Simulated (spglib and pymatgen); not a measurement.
```
Fe7W6
1.0
    2.38581     1.37745     8.64245
   -2.38581     1.37745     8.64245
    0.00000    -2.75490     8.64245
Fe W
7 6
Direct
  0.00000   0.00000   0.00000
  0.09078   0.09078   0.58922
  0.90921   0.90921   0.41078
  0.58922   0.09078   0.09078
  0.41078   0.90921   0.90922
  0.09078   0.58922   0.09078
  0.90921   0.41078   0.90922
  0.16610   0.16610   0.16610
  0.83390   0.83390   0.83390
  0.34743   0.34743   0.34743
  0.65257   0.65257   0.65257
  0.45037   0.45037   0.45037
  0.54963   0.54963   0.54963
```

Q: Give the reciprocal lattice vectors (with 2π) and the volume of the Brillouin zone.

A: rows in 1/Å:
```
 1.3168   0.7602   0.2423
-1.3168   0.7602   0.2423
 0.0000  -1.5205   0.2423
```

Zone volume 1.456 Å⁻³.

Q: How many irreducible k-points remain of a Γ-centred 6×6×6 mesh, with time reversal?

A: 32 of 216.

Coordinates from mp-1473 of the Materials Project (computed, not measured). By spglib and pymatgen, symprec 0.01 Å.
